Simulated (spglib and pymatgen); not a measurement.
As$_{2}$O$_{5}$: tetragonal, a = 8.6186 Å, b = 8.6186 Å, c = 4.6339 Å, α = 90.00°, β = 90.00°, γ = 90.00°.

### Question
Compute d for (2 1 -1) and (3 -2 2) and their interplanar angle.

### Answer
d(2 1 -1) = 2.963 Å, d(3 -2 2) = 1.664 Å, angle between normals 101.2°; both lie in the zone [0 -1 -1].

### Question
Compute d for (-1 2 0) and (0 -1 1) and their interplanar angle.

### Answer
d(-1 2 0) = 3.854 Å, d(0 -1 1) = 4.081 Å, angle between normals 115.1°; both lie in the zone [211].

### Question
Compute d for (212) and (3 2 -1) and their interplanar angle.

### Answer
d(212) = 1.986 Å, d(3 2 -1) = 2.124 Å, angle between normals 86.5°; both lie in the zone [-5 8 1].

Coordinates from mp-555434 of the Materials Project (computed, not measured). Analysis: spglib and pymatgen, 0.01 Å.
